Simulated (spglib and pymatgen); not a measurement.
Space group I4/mmm (No. 139); a = 4.858 Å, b = 4.858 Å, c = 16.349 Å, α = 90.00°, β = 90.00°, γ = 90.00°

```json
[
 {"atom": "Sr", "site": "4e", "symmetry": "4mm", "x": "0.0000", "y": "0.0000", "z": "0.3267"},
 {"atom": "Sr", "site": "4c", "symmetry": "mmm.", "x": "0.0000", "y": "0.5000", "z": "0.0000"},
 {"atom": "As", "site": "4e", "symmetry": "4mm", "x": "0.0000", "y": "0.0000", "z": "0.1358"},
 {"atom": "O", "site": "2b", "symmetry": "4/mmm", "x": "0.0000", "y": "0.0000", "z": "0.5000"}
]
```

### Question
List the strongest reflections for Fe Kα radiation (λ = 1.93735 Å).

### Answer
Simulated powder pattern, Fe Kα, λ = 1.93735 Å (kinematic, ideal powder, no thermal factors, no anomalous dispersion; the 30 strongest lines at most, above 1 %, up to 2θ = 90°):

| 2θ (°) | d (Å) | I/Imax (%) | hkl |
|---|---|---|---|
| 13.61 | 8.174 | 16 | (002) |
| 30.99 | 3.626 | 1.3 | (103) |
| 32.76 | 3.435 | 23 | (110) |
| 35.62 | 3.167 | 97 | (112) |
| 41.65 | 2.725 | 37 | (006) |
| 41.85 | 2.713 | 32 | (105) |
| 43.23 | 2.630 | 100 | (114) |
| 47.01 | 2.429 | 79 | (200) |
| 49.17 | 2.328 | 2.6 | (202) |
| 53.97 | 2.135 | 2.0 | (116) |
| 54.80 | 2.105 | 3.1 | (107) |
| 56.59 | 2.044 | 3.1 | (008) |
| 64.59 | 1.813 | 41 | (206) |
| 64.73 | 1.809 | 18 | (215) |
| 66.95 | 1.756 | 5.5 | (118) |
| 68.67 | 1.717 | 26 | (220) |
| 69.41 | 1.701 | 5.8 | (109) |
| 75.03 | 1.591 | 2.7 | (217) |
| 76.55 | 1.564 | 5.2 | (208) |
| 78.19 | 1.536 | 3.9 | (310) |
| 79.83 | 1.510 | 21 | (312) |
| 82.02 | 1.476 | 9.6 | (1 1 10) |
| 83.63 | 1.453 | 21 | (226) |
| 83.76 | 1.451 | 4.6 | (305) |
| 84.70 | 1.438 | 32 | (314) |
| 85.93 | 1.421 | 11 | (1 0 11) |
| 88.07 | 1.394 | 6.7 | (219) |

The structure is the DFT-relaxed one (GGA, GGA+U or r2SCAN) of Materials Project entry mp-8299. Analysis: spglib and pymatgen, 0.01 Å.
